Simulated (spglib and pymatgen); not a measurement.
# Hf(FeSi)$_{2}$ in Pbcm

Space group Pbcm (No. 57); a = 7.4303 Å, b = 7.0267 Å, c = 5.0237 Å, α = β = γ = 90.00°

| atom | site | symmetry | x | y | z |
|---|---|---|---|---|---|
| Hf | 4d | ..m | 0.2487 | 0.0933 | 0.2500 |
| Fe | 4d | ..m | 0.1084 | 0.4833 | 0.2500 |
| Fe | 4c | 2.. | 0.6100 | 0.2500 | 0.0000 |
| Si | 4d | ..m | 0.4143 | 0.4511 | 0.2500 |
| Si | 4c | 2.. | 0.0563 | 0.7500 | 0.0000 |

**Question.** What layers does a cut along (010) meet, and what is the surface unit cell?

**Answer.** Surface mesh 5.024 Å × 7.430 Å, angle 90.0°, area 37.33 Å². The stacking repeats (up to a lateral shift) every 7.027 Å. Layers (atoms within 0.1 Å grouped), per mesh:

| layer | height (Å) | atoms | gap to next (Å) |
|---|---|---|---|
| 1 | 0.00 | Hf | 0.31 |
| 2 | 0.31 | Si | 0.23 |
| 3 | 0.54 | Fe | 0.23 |
| 4 | 0.77 | Fe | 0.23 |
| 5 | 1.00 | Si | 0.31 |
| 6 | 1.31 | Hf | 1.10 |
| 7 | 2.41 | Fe2 Si2 | 1.10 |
| 8 | 3.51 | Hf | 0.31 |
| 9 | 3.83 | Si | 0.23 |
| 10 | 4.05 | Fe | 0.23 |
| 11 | 4.29 | Fe | 0.23 |
| 12 | 4.51 | Si | 0.31 |
| 13 | 4.82 | Hf | 1.10 |
| 14 | 5.93 | Fe2 Si2 | 1.10 |

Coordinates from mp-504741 of the Materials Project (computed, not measured). By spglib and pymatgen, symprec 0.01 Å.
